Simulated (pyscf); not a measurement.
Thermochemistry of product channels of SiH₂ [singlet] + SiH₄ on the singlet surface, in kcal/mol, from ωB97M-D3(BJ)/def2-TZVP energies (ideal gas, 1 atm, RRHO with modes under 100 cm⁻¹ raised to 100, one conformer, R ln 2 for rigid chiral ones). Optimised with ωB97X-D3(BJ)/def2-SVP in PySCF.

```json
[
 {"products": "H₂Si=SiH₂ + H₂", "ΔE": "…", "ΔH(298 K)": "+0.7", "ΔG(600 K)": "+2.2", "ΔG(900 K)": "+2.1"},
 {"products": ":HSi–SiH₃ [singlet] + H₂", "ΔE": "…", "ΔH(298 K)": "+4.0", "ΔG(600 K)": "+3.2", "ΔG(900 K)": "+1.8"}
]
```

Complete the blanks.


- H₂Si=SiH₂ + H₂, ΔE: +1.1
- :HSi–SiH₃ [singlet] + H₂, ΔE: +4.8

These are energies of the channels, which say nothing of barriers.
